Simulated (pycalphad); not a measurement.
An equivalent pycalphad script:

```python
from pycalphad import Database, equilibrium, calculate, variables as v
import numpy as np
db = Database('COST507.tdb')
comps = ['MG', 'LI', 'VA']
phases = ['BCC_A2', 'HCP_A3', 'LIQUID']
eq = equilibrium(db, comps, phases, {v.X('LI'): 0.0266, v.T: np.arange(1050, 349, -25), v.P: 101325, v.N: 1}, output=['HM', 'SM'])
```

All values are pycalphad results on the COST 507 light-alloy database (1999) (1 atm), not direct measurements. The data set is of 1999 and partly superseded. Phase fractions are per mole of atoms. Diffusion is slow at the low end, where real alloys seldom reach equilibrium.

Results at three of the temperatures:

```
T = 1025.00 K, P = 101325 Pa, N = 1 mol of atoms
G = -50166 J/mol, H = 29381 J/mol, S = 77.61 J/(mol K)  (SER reference)
chemical potentials (J/mol): Mg -49255, Li -83506
phase             fraction      x(Mg)      x(Li)
LIQUID              1.0000     0.9734     0.0266
```

```
T = 675.00 K, P = 101325 Pa, N = 1 mol of atoms
G = -27405 J/mol, H = 10007 J/mol, S = 55.43 J/(mol K)  (SER reference)
chemical potentials (J/mol): Mg -26775, Li -50487
phase             fraction      x(Mg)      x(Li)
HCP_A3              1.0000     0.9734     0.0266
```

```
T = 575.00 K, P = 101325 Pa, N = 1 mol of atoms
G = -22086 J/mol, H = 7159 J/mol, S = 50.86 J/(mol K)  (SER reference)
chemical potentials (J/mol): Mg -21524, Li -42680
phase             fraction      x(Mg)      x(Li)
HCP_A3              1.0000     0.9734     0.0266
```

Changes of the phase set, refined by bisection:

```
T (K)     phases above     phases below
-----  ---------------  ---------------
917.4           LIQUID  HCP_A3 + LIQUID
915.7  HCP_A3 + LIQUID           HCP_A3
```

HCP_A3 is hcp.
